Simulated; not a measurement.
Band structure of Sr (Pm-3m, 1 atom in the cell).

```
CELL_PARAMETERS angstrom
      3.97762     0.00000     0.00000
      0.00000     3.97762     0.00000
      0.00000     0.00000     3.97762
ATOMIC_POSITIONS crystal
  Sr 0.00000 0.00000 0.00000
```

Method: PBE (plane waves, PAW).

Settings: basis.ecutwfc = 420 eV; kpoints.mp_grid.grid = 6 6 6; hamiltonian.xc = pbe; hamiltonian.pseudopotentials = {kind: paw} (the program's default PAW files); scf.occupations.method = fermi_dirac; scf.occupations.width = 0.1 eV; kpoints.band_path.npoints = 16.

The starting cell was generated: these elements placed on a structure prototype, without a prior relaxation; it need not be a known phase or ordering of this composition.

Levels in eV from the Fermi level, bands 2 to 8:
| point | 2 | 3 | 4 | 5 | 6 | 7 | 8 |
|---|---|---|---|---|---|---|---|
| Γ | -18.79 | -18.79 | -18.79 | -3.24 | 0.79 | 0.79 | 4.60 |
| X | -19.00 | -18.78 | -18.78 | -1.21 | -0.20 | 1.30 | 2.97 |
| M | -18.97 | -18.97 | -18.76 | -0.27 | 0.65 | 2.03 | 2.03 |
| R | -18.95 | -18.95 | -18.95 | 0.66 | 0.66 | 0.66 | 4.40 |

Bands cross the Fermi level along this path, so the cell is metallic at this level.

Keys are those of the program.
